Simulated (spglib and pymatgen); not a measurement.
Space group Pnma (No. 62); a = 5.456 Å, b = 7.747 Å, c = 5.328 Å, α = β = γ = 90.00°

```csv
atom,site,symmetry,x,y,z
Tl,4c,.m.,0.0499,0.2500,0.9834
Ni,4b,-1,0.0000,0.0000,0.5000
O,4c,.m.,0.4545,0.2500,0.1072
O,8d,1,0.2059,0.5587,0.2038
```

In the conventional cell, repeated periodically, the Tl atom at (0.0499, 0.2500, 0.9834) of the first cell is removed; no atom relaxes.

Question: What space group results, and how do the sites split?

Answer: Monoclinic, point group m (order 2, from 8), Pearson symbol mP19. Geometry alone; nothing is said of energy. Sites in one of the equivalent settings:

Space group Pm (No. 6); a = 5.328 Å, b = 7.747 Å, c = 5.456 Å, α = β = γ = 90.00°

| atom | site | symmetry | x | y | z |
|---|---|---|---|---|---|
| Tl | 1a | m | 0.0166 | 0.0000 | 0.9501 |
| Tl | 1a | m | 0.4834 | 0.0000 | 0.4501 |
| Tl | 1b | m | 0.5166 | 0.5000 | 0.5499 |
| Ni | 2c | 1 | 0.5000 | 0.2500 | 0.0000 |
| Ni | 2c | 1 | 0.0000 | 0.2500 | 0.5000 |
| O | 1b | m | 0.1072 | 0.5000 | 0.4545 |
| O | 1a | m | 0.8928 | 0.0000 | 0.5455 |
| O | 1a | m | 0.6072 | 0.0000 | 0.0455 |
| O | 1b | m | 0.3928 | 0.5000 | 0.9545 |
| O | 2c | 1 | 0.7038 | 0.3087 | 0.2941 |
| O | 2c | 1 | 0.2962 | 0.1913 | 0.7059 |
| O | 2c | 1 | 0.2038 | 0.1913 | 0.2059 |
| O | 2c | 1 | 0.7962 | 0.3087 | 0.7941 |

The structure is the DFT-relaxed one (GGA, GGA+U or r2SCAN) of Materials Project entry mp-18001. (spglib and pymatgen; tolerance 0.01 Å.)
